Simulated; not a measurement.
# Habitual settings against a tight run: Tl2TeCl6 (P1, 9 atoms in the cell)

Self-consistent single point.

```yaml
crystal:
  lattice:
    - [0.00000, 5.06673, 5.06673]
    - [5.06673, 0.00000, 5.06673]
    - [5.06673, 5.06673, 0.00000]
  atoms:
    - { symbol: Tl, position: [0.25054, 0.25078, 0.23224] }
    - { symbol: Tl, position: [0.76522, 0.74247, 0.75343] }
    - { symbol: Te, position: [0.00906, 0.01048, 0.97112] }
    - { symbol: Cl, position: [0.74061, 0.25961, 0.74852] }
    - { symbol: Cl, position: [0.23095, 0.76841, 0.26026] }
    - { symbol: Cl, position: [0.74802, 0.23514, 0.26784] }
    - { symbol: Cl, position: [0.25188, 0.74340, 0.74376] }
    - { symbol: Cl, position: [0.74435, 0.74681, 0.25126] }
    - { symbol: Cl, position: [0.25937, 0.24290, 0.77158] }
```

Method of the run: PBEsol, default PAW files made with PBE (plane waves).

Base settings: basis.ecutwfc = 420 eV; kpoints.mp_grid.grid = 3 3 3; kpoints.mp_grid.shift = 0.5 0.5 0.5; hamiltonian.xc = pbesol; hamiltonian.pseudopotentials = {kind: paw} (the program's default PAW files); scf.occupations.method = gaussian; scf.occupations.width = 0.02 eV.

Tight run (finer mesh or higher cutoff; not a proven limit): basis.ecutwfc: 420 eV → 590 eV; kpoints.mp_grid.grid: 3 3 3 → 5 5 5; scf.convergence.dr2_threshold: default (1e-07 eV) → 1e-09 eV. It gave top of the valence band (on the code's own zero) 3.58 eV; gap on the k-point mesh 2.32 eV; pressure -0.97 GPa; largest force (vector length) 2.088 eV/Å.

Quick runs, as changes from the base:
- A: the base itself
- B: basis.ecutwfc: 420 eV → 210 eV; kpoints.mp_grid.grid: 3 3 3 → 2 2 2; hamiltonian.xc: pbesol → lda; scf.occupations.method: gaussian → cold; scf.occupations.width: 0.02 eV → 0.2 eV [LDA (PW92)]
- C: basis.ecutwfc: 420 eV → 250 eV; kpoints.mp_grid.grid: 3 3 3 → 1 1 1; hamiltonian.xc: pbesol → lda; scf.occupations.width: 0.02 eV → 0.272 eV [LDA (PW92)]
- D: basis.ecutwfc: 420 eV → 250 eV; scf.occupations.width: 0.02 eV → 0.136 eV
- E: basis.ecutwfc: 420 eV → 295 eV; kpoints.mp_grid.grid: 3 3 3 → 4 4 4; hamiltonian.xc: pbesol → lda [LDA (PW92)]

Dashes: energy of B, C, E, another energy zero.

Gaps are read on each run's own mesh, which may miss the band edges.

† marks runs with another functional, U, potentials or spin treatment: their distance from the tight run is not a convergence error alone.

The count of work is k-points × plane waves × bands × iterations; it is no time. 

Pressures in the table are the program's without its Pulay estimate, at a fixed set of plane waves; the tight run's value above holds the estimate.

The starting cell comes from a database of computed structures (which also holds hypothetical and non-ambient phases and stackings), without a prior relaxation at this level. Its atoms were displaced at random from the sites of space group no. 225. Spin-orbit coupling is off. In the base run, forces exceed 1 eV/Å. The shifted mesh does not hold Γ, so a gap read on it misses any band edge there.

```csv
run,energy less tight (meV/atom),pressure less tight (GPa),largest miss in a force vector (eV/Å),gap on the mesh less tight (eV),count of work / tight
A,0.5,-0.01,0.002,0.154,0.10
B†,–,-44.72,0.184,0.430,0.012
C†,–,-12.85,0.213,0.164,0.0038
D,286.7,-11.48,0.036,0.165,0.054
E†,–,-3.56,0.050,0.003,0.16
```

Among the runs at the tight run's level, the energy misses run from 0.5 to 286.7 meV/atom.

Left out of this page: 1 run of the series outside the window shown, repeating another row's setting, or not comparable.

Keys are those of the program.
